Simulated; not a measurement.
Seven cases of bond dissociation energy with Al to Br (electronic energies, kcal/mol); geometries: B3LYP-D3(BJ)/def2-TZVP. The cases were drawn at random from those of this class that have a high level and all functionals, leaving out states under which another spin lies or may lie. Left out are anions, K, Ca, elements past Kr, ionisation of Li, Na and Mg, pi-pi* triplets of linear molecules and other triplets made from a closed-shell parent. Runs that doubt their state, and full CI more than 15 mEh from coupled cluster, are set aside; a case stays where another high level and all functionals remain. AFQMC serves as high level only in triple zeta or larger, with a steady walk, a bar under 0.8 kcal/mol and agreement with other high levels or trials where they ran; where none ran, an unstable determinant or (outside 3d species) a high T1 diagnostic also bars it, so strongly correlated cases are thinned. No case was kept or dropped by the size of a functional's miss. High levels with a bar over 0.5 kcal/mol are left out too, and the seventh case lies inside the range of the six. Affinities count positive where energy is released, gaps as the second state minus the first. PBE is by the program in def2-TZVPD. High levels: P = CCSD(T)/CBS(cc-pV(T+d)Z,cc-pV(Q+d)Z) + [CCSDT(Q) - CCSD(T)]/cc-pV(D+d)Z + core + X2C; Q = CCSD(T)/CBS(cc-pVTZ,cc-pVQZ) + [CCSDT(Q) - CCSD(T)]/cc-pVDZ; R = CCSD(T)/CBS(cc-pVTZ,cc-pVQZ) + [CCSDT(Q) - CCSD(T)]/cc-pVTZ; S = CCSD(T)/CBS(def2-TZVPP,def2-QZVPP) + [CCSDT(Q) - CCSD(T)]/def2-SVP; T = CCSD(T)/CBS(def2-TZVPP,def2-QZVPP) + [CCSDT(Q) - CCSD(T)]/def2-TZVPP + [CCSDTQ - CCSDT(Q)]/def2-SVP. UHF or UKS for unpaired electrons; spin-orbit terms are left out. Correlated methods leave the cores frozen (noble-gas shells, and filled d and f shells in the p block). Rows without X2C or -DK are non-relativistic. CBS(X,Y): correlation extrapolated as X^-3, Hartree-Fock from the larger set. A bracket is a step between two methods taken in the basis named. Functionals run without relativity, which enters their misses. 'core' is core correlation in cc-pwCVTZ (1s frozen past Ne), 'X2C' scalar relativity in cc-pVTZ-DK, both at CCSD(T). For partners of very few electrons the exact lower level stands in for a higher one. Spin-orbit terms, left out, reach several kcal/mol for Br and I, and more for heavier atoms. The UHF reference of C2H3O ([CH2]C=O, doublet) is spin-contaminated (<S^2> up to 0.18 over the pure value in the sets run).

```tsv
case	PBE	level	high level
CH6SSi (methylsulfanylsilane, SMILES CS[SiH3]) → SiH3 (SMILES [SiH3], doublet) + CH3S (SMILES C[S], doublet)	83.1	P	88.6
GeH3SeF (SMILES F[Se][GeH3]) → GeH2SeF (SMILES F[Se][GeH2], doublet) + H (doublet)	78.7	Q	85.6
C2H4OS (2-sulfanylacetaldehyde, SMILES C(=O)CS) → C2H3O (SMILES O=C[CH2], doublet) + HS (SMILES [SH], doublet)	68.4	P	70.5
CH6OSi (methoxysilane, SMILES CO[SiH3]) → H3SiO (SMILES [O][SiH3], doublet) + CH3 (SMILES [CH3], doublet)	95.4	P	100.2
SiH3Br (bromosilane, SMILES [SiH3]Br) → SiH2Br (SMILES [SiH2]Br, doublet) + H (doublet)	89.0	T	96.0
BH2SeCl (SMILES ClB[SeH]) → BHSeCl (SMILES ClB[Se], doublet) + H (doublet)	80.4	S	83.3
GeAsH5 (SMILES [GeH3][AsH2]) → GeAsH4 (SMILES [GeH3][AsH], doublet) + H (doublet)	76.0	R	withheld
```

### Question
Fit a straight line from PBE to the high level over the first six rows by least squares, predict the seventh, and compare with the calculation.

### Answer
Means: PBE 82.50, high level 87.37. Sxx = 426.68, Sxy = 475.48, slope 1.1144, intercept -4.57 kcal/mol; residual standard deviation 1.9 kcal/mol. Seventh row: 1.1144·(76.0) -4.57 = 80.1 kcal/mol. The calculation gave 78.5 kcal/mol: the line differs from it by +1.6, PBE itself by -2.5.
